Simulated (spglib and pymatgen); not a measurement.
This cell was written in a non-standard basis with a shifted origin.

```yaml
crystal:
  lattice:
    - [0.00000, 12.94066, 0.00000]
    - [-4.94528, 12.94066, 8.24089]
    - [0.17745, 12.94066, 8.24089]
  atoms:
    - { symbol: As, position: [0.88373, 0.00309, 0.93656] }
    - { symbol: As, position: [0.30943, 0.48409, 0.82716] }
    - { symbol: As, position: [0.23373, 0.37569, 0.18496] }
    - { symbol: As, position: [0.26273, 0.87569, 0.18496] }
    - { symbol: As, position: [0.43163, 0.39469, 0.29436] }
    - { symbol: As, position: [0.80803, 0.89469, 0.29436] }
    - { symbol: As, position: [0.85473, 0.50309, 0.93656] }
    - { symbol: As, position: [0.68583, 0.98409, 0.82716] }
    - { symbol: O, position: [0.75013, 0.87089, 0.24836] }
    - { symbol: O, position: [0.11153, 0.03279, 0.77966] }
    - { symbol: O, position: [0.62913, 0.37089, 0.24836] }
    - { symbol: O, position: [0.36733, 0.50789, 0.87316] }
    - { symbol: O, position: [0.88133, 0.53279, 0.77966] }
    - { symbol: O, position: [0.24933, 0.58449, 0.04936] }
    - { symbol: O, position: [0.26713, 0.58479, 0.42176] }
    - { symbol: O, position: [0.85463, 0.20869, 0.96876] }
    - { symbol: O, position: [0.63493, 0.18519, 0.74646] }
    - { symbol: O, position: [0.61253, 0.77789, 0.59856] }
    - { symbol: O, position: [0.25233, 0.27789, 0.59856] }
    - { symbol: O, position: [0.50493, 0.60089, 0.52296] }
    - { symbol: O, position: [0.10073, 0.08449, 0.04936] }
    - { symbol: O, position: [0.48833, 0.00789, 0.87316] }
    - { symbol: O, position: [0.26283, 0.17009, 0.15276] }
    - { symbol: O, position: [0.70923, 0.67009, 0.15276] }
    - { symbol: O, position: [0.23613, 0.84599, 0.34186] }
    - { symbol: O, position: [0.85033, 0.79399, 0.69976] }
    - { symbol: O, position: [0.01673, 0.29429, 0.07216] }
    - { symbol: O, position: [0.86813, 0.79429, 0.07216] }
    - { symbol: O, position: [0.33753, 0.08479, 0.42176] }
    - { symbol: O, position: [0.99793, 0.69359, 0.37506] }
    - { symbol: O, position: [0.40823, 0.70869, 0.96876] }
    - { symbol: O, position: [0.11953, 0.68519, 0.74646] }
    - { symbol: O, position: [0.00593, 0.34599, 0.34186] }
    - { symbol: O, position: [0.86513, 0.10089, 0.52296] }
    - { symbol: O, position: [0.77993, 0.29399, 0.69976] }
    - { symbol: O, position: [0.48253, 0.19359, 0.37506] }
    - { symbol: Ti, position: [0.75013, 0.48469, 0.41956] }
    - { symbol: Ti, position: [0.05913, 0.98469, 0.41956] }
    - { symbol: Ti, position: [0.36733, 0.89409, 0.70196] }
    - { symbol: Ti, position: [0.05833, 0.39409, 0.70196] }
```

**Question.** What is the symmetry of this crystal? Give space group, standard cell and sites.

**Answer.** Monoclinic, point group 2/m, Pearson symbol mP40; the primitive cell holds 40 atoms. Sites, in one of the equivalent choices of origin:

Space group P2₁/c (No. 14); a = 5.1227 Å, b = 12.9407 Å, c = 9.6108 Å, α = γ = 90.00°, β = 120.97°

```tsv
atom	site	symmetry	x	y	z
Ti	4e	1	0.6412	0.3455	0.3459
As	4e	1	0.2336	0.1882	0.4389
As	4e	1	0.1242	0.5145	0.3105
O	4e	1	0.1876	0.0605	0.3691
O	4e	1	0.3610	0.4648	0.2564
O	4e	1	0.0920	0.7232	0.0727
O	4e	1	0.3143	0.2577	0.3185
O	4e	1	0.5378	0.3199	0.1263
O	4e	1	0.7189	0.1151	0.0623
O	4e	1	0.0114	0.9257	0.1163
```

The structure is the DFT-relaxed one (GGA, GGA+U or r2SCAN) of Materials Project entry mp-17196. Worked out with spglib and pymatgen to 0.01 Å.
